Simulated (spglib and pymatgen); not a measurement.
TlCr2FeO8 in C2/m

Space group C2/m (No. 12); a = 8.947 Å, b = 5.561 Å, c = 8.288 Å, α = 90.00°, β = 94.49°, γ = 90.00°

```csv
atom,site,symmetry,x,y,z
Cr,4i,m,0.3689,0.0000,0.1941
Tl,2c,2/m,0.5000,0.5000,0.5000
Fe,2a,2/m,0.0000,0.0000,0.0000
O,4i,m,0.3150,0.0000,0.3775
O,8j,1,0.4735,0.2492,0.1709
O,4i,m,0.2223,0.0000,0.0583
```

Expand the sites to the full conventional cell.

24 atoms, in fractional coordinates:

| atom | x | y | z |
|---|---|---|---|
| Cr | 0.1311 | 0.5000 | 0.8059 |
| Cr | 0.3689 | 0.0000 | 0.1941 |
| Cr | 0.6311 | 0.0000 | 0.8059 |
| Cr | 0.8689 | 0.5000 | 0.1941 |
| Tl | 0.0000 | 0.0000 | 0.5000 |
| Tl | 0.5000 | 0.5000 | 0.5000 |
| Fe | 0.0000 | 0.0000 | 0.0000 |
| Fe | 0.5000 | 0.5000 | 0.0000 |
| O | 0.1850 | 0.5000 | 0.6225 |
| O | 0.3150 | 0.0000 | 0.3775 |
| O | 0.6850 | 0.0000 | 0.6225 |
| O | 0.8150 | 0.5000 | 0.3775 |
| O | 0.0265 | 0.2508 | 0.8291 |
| O | 0.0265 | 0.7492 | 0.8291 |
| O | 0.4735 | 0.2492 | 0.1709 |
| O | 0.4735 | 0.7508 | 0.1709 |
| O | 0.5265 | 0.2492 | 0.8291 |
| O | 0.5265 | 0.7508 | 0.8291 |
| O | 0.9735 | 0.2508 | 0.1709 |
| O | 0.9735 | 0.7492 | 0.1709 |
| O | 0.2223 | 0.0000 | 0.0583 |
| O | 0.2777 | 0.5000 | 0.9417 |
| O | 0.7223 | 0.5000 | 0.0583 |
| O | 0.7777 | 0.0000 | 0.9417 |

The structure is the DFT-relaxed one (GGA, GGA+U or r2SCAN) of Materials Project entry mp-1208083. By spglib and pymatgen, symprec 0.01 Å.
